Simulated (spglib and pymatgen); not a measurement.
## YErAl$_{4}$ in F-43m

Space group F-43m (No. 216); a = b = c = 7.8127 Å, α = β = γ = 90.00°

```json
[
 {"atom": "Y", "site": "4a", "symmetry": "-43m", "x": "0.0000", "y": "0.0000", "z": "0.0000"},
 {"atom": "Er", "site": "4d", "symmetry": "-43m", "x": "0.7500", "y": "0.7500", "z": "0.7500"},
 {"atom": "Al", "site": "16e", "symmetry": ".3m", "x": "0.3751", "y": "0.3751", "z": "0.3751"}
]
```

### Question
Generate every atomic position in the conventional cell.

### Answer
24 atoms, in fractional coordinates:

```
atom       x       y       z
----  ------  ------  ------
Y     0.0000  0.0000  0.0000
Y     0.0000  0.5000  0.5000
Y     0.5000  0.0000  0.5000
Y     0.5000  0.5000  0.0000
Er    0.2500  0.2500  0.7500
Er    0.2500  0.7500  0.2500
Er    0.7500  0.2500  0.2500
Er    0.7500  0.7500  0.7500
Al    0.1250  0.1250  0.3750
Al    0.1250  0.3750  0.1250
Al    0.1250  0.6250  0.8750
Al    0.1250  0.8750  0.6250
Al    0.3750  0.1250  0.1250
Al    0.3750  0.3750  0.3750
Al    0.3750  0.6250  0.6250
Al    0.3750  0.8750  0.8750
Al    0.6250  0.1250  0.8750
Al    0.6250  0.3750  0.6250
Al    0.6250  0.6250  0.3750
Al    0.6250  0.8750  0.1250
Al    0.8750  0.1250  0.6250
Al    0.8750  0.3750  0.8750
Al    0.8750  0.6250  0.1250
Al    0.8750  0.8750  0.3750
```

Structure: Materials Project mp-1215901, relaxed with DFT. Worked out with spglib and pymatgen to 0.01 Å.
